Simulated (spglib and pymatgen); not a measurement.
# TbSnPd: a form to analyse

TbSnPd: orthorhombic, a = 7.2312 Å, b = 4.6218 Å, c = 7.9572 Å, α = 90.00°, β = 90.00°, γ = 90.00°.

Question: Give the spacings of the planes (-1 1 2) and (2 -1 1) and the angle between them.

Answer: d(-1 1 2) = 2.783 Å, d(2 -1 1) = 2.681 Å, angle between normals 113.5°; both lie in the zone [3 5 -1].

Question: Compute d for (320) and (3 -2 0) and their interplanar angle.

Answer: d(320) = 1.668 Å, d(3 -2 0) = 1.668 Å, angle between normals 92.4°; both lie in the zone [0 0 -1].

Question: Give the spacings of the planes (-1 0 2) and (3 0 -2) and the angle between them.

Answer: d(-1 0 2) = 3.486 Å, d(3 0 -2) = 2.062 Å, angle between normals 150.0°; both lie in the zone [010].

Structure: Materials Project mp-21401, relaxed with DFT. Analysis: spglib and pymatgen, 0.01 Å.
